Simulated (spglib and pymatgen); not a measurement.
RbHSeO4: triclinic, a = 4.5929 Å, b = 7.4999 Å, c = 10.5220 Å, α = 69.16°, β = 78.05°, γ = 89.46°.

Question: Compute d for (130) and (120) and their interplanar angle.

Answer: d(130) = 2.011 Å, d(120) = 2.667 Å, angle between normals 9.8°; both lie in the zone [0 0 -1].

Question: Compute d for (3 0 -1) and (0 -1 3) and their interplanar angle.

Answer: d(3 0 -1) = 1.430 Å, d(0 -1 3) = 2.578 Å, angle between normals 109.4°; both lie in the zone [-1 -9 -3].

Question: Compute d for (2 -2 3) and (133) and their interplanar angle.

Answer: d(2 -2 3) = 1.656 Å, d(133) = 2.144 Å, angle between normals 85.6°; both lie in the zone [-15 -3 8].

The structure is the DFT-relaxed one (GGA, GGA+U or r2SCAN) of Materials Project entry mp-695829. Worked out with spglib and pymatgen to 0.01 Å.
